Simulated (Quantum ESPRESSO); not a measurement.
How field gradients follow strain in K2LiYCl6 (Fm-3m)

```
K2LiYCl6
1.0
    0.00000     5.20123     5.20123
    5.20123     0.00000     5.20123
    5.20123     5.20123     0.00000
K Li Y Cl
2 1 1 6
Direct
  0.75000   0.75000   0.75000
  0.25000   0.25000   0.25000
  0.50000   0.50000   0.50000
  0.00000   0.00000   0.00000
  0.74754   0.25246   0.25246
  0.25246   0.74754   0.74754
  0.25246   0.74754   0.25246
  0.74754   0.25246   0.74754
  0.25246   0.25246   0.74754
  0.74754   0.74754   0.25246
```
The cell was made here from a computed Materials Project entry: atoms relaxed in the unchanged cell (PBE without dispersion, pw.x of a modified build of Quantum ESPRESSO, symmetry kept). The parent is K2LiYCl6 in Fm-3m; whether this form has been observed was not checked. Stability against distortions was not tested. The run has no spin polarisation.

The last row's change in full: strained by +2 % along the cube axis and by -1 % across it, atoms relaxed (PBE, pw.x of Quantum ESPRESSO); the other rows go along the same path.

Method: field gradients by the PAW reconstruction of the field gradient on a scalar-relativistic PBE ground state (Quantum ESPRESSO, JTH datasets), 25 Ha, k-mesh 4×4×4 through Γ. Values are those of the named site's first atom. Cores are frozen. Against all-electron runs on small test molecules, this scheme's |Vzz| missed by +10 % on K, +6 % on Li, −3 to −9 % on Cl. Y had no test against all-electron runs.

```csv
axial strain (%),Vzz Li (a.u.),Vzz Y (a.u.),Vzz Cl1 (a.u.),Vzz Cl2 (a.u.)
-2,-0.005,-0.053,0.407,0.431
0,0.000,0.000,0.419,0.419
+2,0.005,0.052,0.424,0.398
```

As single numbers, gradients under 0.02 a.u. lie near what cutoff and mesh leave (some 0.003 a.u. in our sweeps); these rows share cutoff and mesh counts, so their differences are steadier.
